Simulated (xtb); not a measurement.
Intended: C$_{3}$H$_{12}$BN, charge -1, doublet, at the geometry of the source list (a state made from the parent by changing its charge; the spin is typed, not shown lowest), GFN2-xTB with ALPB(water) run with xtb.

Here is a job for xtb.
```
$ xtb mol.xyz --gfn 2 --chrg -1 --uhf 1 --alpb water --iterations 3 --json

# file mol.xyz
17

B      0.73750000     1.03520000     0.98470000
H      1.90450000     0.92400000     0.77220000
H      0.32390000     2.11630000     0.70250000
H      0.44290000     0.70950000     2.09220000
C      0.28370000     0.31700000    -1.41040000
N     -0.02000000    -0.02810000    -0.02680000
C     -1.46080000     0.04080000     0.18640000
C      0.44840000    -1.38070000     0.25100000
H     -0.19710000    -0.37960000    -2.10670000
H      1.36090000     0.29130000    -1.56150000
H     -0.06310000     1.32760000    -1.61550000
H     -1.68590000    -0.21350000     1.22000000
H     -1.99290000    -0.64740000    -0.48030000
H     -1.80510000     1.05680000     0.00480000
H     -0.04610000    -2.11190000    -0.39860000
H      1.52390000    -1.43000000     0.09490000
H      0.24530000    -1.62730000     1.29110000
```

It wrote (shortened):

```
          :  Broyden damping             0.4000000          :
          :  net charge                         -1          :
          :  unpaired electrons                  1          :
ERROR STOP

Error termination. Backtrace:
          ...................................................

 iter      E             dE          RMSdq      gap      omega  full diag
   1    -16.7230412 -0.167230E+02  0.609E+00    1.43       0.0  T
   2    -16.8736807 -0.150640E+00  0.405E+00    1.64       1.0  T
   3    -16.8669715  0.670926E-02  0.224E+00    1.67       1.0  T

   *** convergence criteria cannot be satisfied within 3 iterations ***

         #    Occupation            Energy/Eh            Energy/eV
      -------------------------------------------------------------
         1        2.0000           -0.6193420             -16.8532
       ...           ...                  ...                  ...
        11        2.0000           -0.4401083             -11.9760
        12        2.0000           -0.4400979             -11.9757
        13        2.0000           -0.4278377             -11.6421
        14        2.0000           -0.3701330             -10.0718
        15        2.0000           -0.3577754              -9.7356
        16        2.0000           -0.3577674              -9.7353
        17        1.0000            0.0439495               1.1959 (HOMO)
        18                          0.1051817               2.8621 (LUMO)
        19                          0.1052932               2.8652
        20                          0.1124228               3.0592
        21                          0.1355885               3.6896
        22                          0.1915613               5.2126
       ...                                ...                  ...
        32                          0.5250010              14.2860
      -------------------------------------------------------------
                  HL-Gap            0.0612323 Eh            1.6662 eV
             Fermi-level           -0.0413451 Eh           -1.1251 eV

########################################################################
[ERROR] Program stopped due to fatal error
-3- Single point calculation terminated
-2- xtb_calculator_singlepoint: Electronic structure method terminated
-1- scf: Self consistent charge iterator did not converge
########################################################################

abnormal termination of xtb
```

### Question
Find the mistake and give the fix.

### Answer
--iterations 3 is too few SCF cycles. The run doesn't converge: `-1- scf: Self consistent charge iterator did not converge`. Mend: leave the default.
```diff
-$ xtb mol.xyz --gfn 2 --chrg -1 --uhf 1 --alpb water --iterations 3 --json
+$ xtb mol.xyz --gfn 2 --chrg -1 --uhf 1 --alpb water --json
```
The mended run converges to -16.69867 Eh.
